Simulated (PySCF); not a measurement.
Gas-phase reaction: 2 SiHCl₂ + Cl₂ → 2 SiHCl₃

Method: PySCF energies (xtb for GFN2) plus ideal-gas RRHO corrections (1 bar). † marks an energy on the PBE0/def2-TZVP geometry and frequencies; other levels use their own. CCSD(T) freezes the core. 6-31G* has spherical d functions here. Open shells (unrestricted): SiHCl₂ (multiplicity 2); the rest are closed-shell singlets. GFN2 has no spin-polarisation term. B3LYP is the form with VWN-RPA correlation. SiHCl₂: computed as isolated molecules; such fragments, hydroxides, amides, oligomers or adducts are transient or little studied in the gas. CCSD(T) isn't extrapolated to the basis-set limit; its ΔH°(298 K) is -678.7 kJ in def2-SVP and -682.7 kJ in def2-TZVPP. The harmonic model lacks anharmonicity and excited electronic states, which grow with temperature; levels with a mode under 35 cm⁻¹ are left out.

```csv
level,"ΔE electronic, kJ","ΔH°(298 K), kJ","ΔS°(298 K), J/K","ΔG°(1400 K), kJ"
B3LYP/6-31G*,-640,-630,-189,-372
BLYP/def2-TZVP†,-610,-600,-187,-345
CCSD(T)/def2-SVP†,-688,-679,-187,-424
GFN2-xTB,-587,-580,-180,-336
HF/def2-TZVP†,-627,-617,-187,-362
M06-2X/def2-TZVP†,-677,-667,-187,-412
PBE/def2-TZVP†,-632,-622,-187,-368
PBE0/def2-QZVP†,-657,-647,-187,-392
PBE0/def2-TZVP,-660,-650,-187,-395
LDA/def2-TZVP†,-688,-678,-187,-424
```
ΔH° is lowest at CCSD(T)/def2-SVP† and highest at GFN2-xTB. No reference value is set beside these.
